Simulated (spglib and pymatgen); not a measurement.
```
CELL_PARAMETERS angstrom
      4.56161     0.00000     0.00000
      0.00000     5.53906     0.00000
      0.00000     0.00000     6.97580
ATOMIC_POSITIONS crystal
  Er 0.00000 0.59836 0.68491
  Er 0.00000 0.40164 0.18491
  Er 0.50000 0.88357 0.31664
  Er 0.50000 0.11643 0.81664
  Pt 0.50000 0.40297 0.45823
  Pt 0.50000 0.59703 0.95823
  Au 0.00000 0.08997 0.54021
  Au 0.00000 0.91003 0.04021
```

Q: Write the same structure as an XYZ file.

A: 
```xyz
8
Lattice="4.5616 0.0000 0.0000 0.0000 5.5391 0.0000 0.0000 0.0000 6.9758" Properties=species:S:1:pos:R:3 pbc="T T T"
Er     0.0000     3.3144     4.7778
Er     0.0000     2.2247     1.2899
Er     2.2808     4.8941     2.2088
Er     2.2808     0.6449     5.6967
Pt     2.2808     2.2321     3.1965
Pt     2.2808     3.3070     6.6844
Au     0.0000     0.4983     3.7684
Au     0.0000     5.0407     0.2805
```

Structure: Materials Project mp-1225611, relaxed with DFT. By spglib and pymatgen, symprec 0.01 Å.
